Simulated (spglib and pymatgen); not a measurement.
## Sr$_{2}$TiFeO$_{6}$: one structure

The cell below is in an arbitrary setting: basis, origin, orientation and order of atoms are not standard.

```yaml
crystal:
  lattice:
    - [7.88269, 7.88269, 7.88269]
    - [3.94134, 0.00000, -3.94134]
    - [-7.88269, -3.94134, -3.94134]
  atoms:
    - { symbol: Fe, position: [0.98483, 0.04006, 0.48708] }
    - { symbol: O, position: [0.73355, 0.04006, 0.98452] }
    - { symbol: O, position: [0.73355, 0.53750, 0.98452] }
    - { symbol: O, position: [0.23099, 0.53750, 0.48196] }
    - { symbol: O, position: [0.73867, 0.54262, 0.49220] }
    - { symbol: O, position: [0.23611, 0.54262, 0.98964] }
    - { symbol: O, position: [0.23611, 0.04006, 0.98964] }
    - { symbol: Sr, position: [0.73483, 0.04006, 0.48708] }
    - { symbol: Sr, position: [0.23483, 0.04006, 0.48708] }
    - { symbol: Ti, position: [0.48483, 0.04006, 0.48708] }
```

Reduce this cell to its standard setting and name the space group.

Cubic, point group m-3m, Pearson symbol cF40; the primitive cell holds 10 atoms. Sites, in one of the equivalent choices of origin:

Space group Fm-3m (No. 225); a = b = c = 7.8827 Å, α = β = γ = 90.00°

```
atom  site  symmetry       x       y       z
----  ----  --------  ------  ------  ------
Sr      8c      -43m  0.2500  0.2500  0.2500
Ti      4b      m-3m  0.5000  0.5000  0.5000
Fe      4a      m-3m  0.0000  0.0000  0.0000
O      24e      4m.m  0.0000  0.0000  0.2513
```

Coordinates from mp-1094048 of the Materials Project (computed, not measured). Analysis: spglib and pymatgen, 0.01 Å.
